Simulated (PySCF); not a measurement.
Gas-phase reaction: SiHF3 + 2 H = SiHF + 2 HF

Energies from PySCF (xtb for GFN2), thermal terms from the rigid-rotor harmonic-oscillator model, ideal gas at 1 bar. † marks an energy on the PBE0/def2-TZVP geometry and frequencies; other levels use their own. Open shells (unrestricted): H (multiplicity 2); the rest are closed-shell singlets. GFN2 has no spin-polarisation term. B3LYP is the form with VWN-RPA correlation. SiHF: computed as isolated molecules; such fragments, hydroxides, amides, oligomers or adducts are transient or little studied in the gas. The harmonic model lacks anharmonicity and excited electronic states, which grow with temperature; levels with a mode under 35 cm⁻¹ are left out.

| level | ΔE electronic, kJ | ΔH°(298 K), kJ | ΔS°(298 K), J/K | ΔG°(800 K), kJ |
|---|---|---|---|---|
| B3LYP/def2-TZVP† | 32 | 58 | 79 | 0 |
| BLYP/def2-TZVP† | 17 | 43 | 79 | -15 |
| GFN2-xTB | -2 | 22 | 71 | -29 |
| PBE0/def2-SVP† | 48 | 74 | 79 | 16 |
| PBE0/def2-TZVP | 58 | 84 | 79 | 25 |
| LDA/def2-TZVP† | 41 | 67 | 79 | 9 |
| ωB97M-V/def2-TZVP† | 46 | 72 | 79 | 14 |
| ωB97X-V/def2-TZVP† | 63 | 89 | 79 | 31 |
ΔH° is lowest at GFN2-xTB and highest at ωB97X-V/def2-TZVP†. No reference value is set beside these.
